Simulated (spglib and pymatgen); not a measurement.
La3Os: orthorhombic, a = 7.4914 Å, b = 10.1166 Å, c = 6.6181 Å, α = 90.00°, β = 90.00°, γ = 90.00°.

Task: Compute d for (-1 2 1) and (-2 3 3) and their interplanar angle.

Result: d(-1 2 1) = 3.541 Å, d(-2 3 3) = 1.656 Å, angle between normals 17.4°; both lie in the zone [311].

Task: Give the spacings of the planes (1 3 -1) and (-1 0 2) and the angle between them.

Result: d(1 3 -1) = 2.789 Å, d(-1 0 2) = 3.027 Å, angle between normals 122.4°; both lie in the zone [6 -1 3].

Task: Compute d for (230) and (-1 -1 2) and their interplanar angle.

Result: d(230) = 2.506 Å, d(-1 -1 2) = 2.900 Å, angle between normals 118.2°; both lie in the zone [6 -4 1].

The structure is the DFT-relaxed one (GGA, GGA+U or r2SCAN) of Materials Project entry mp-1189101. (spglib and pymatgen; tolerance 0.01 Å.)
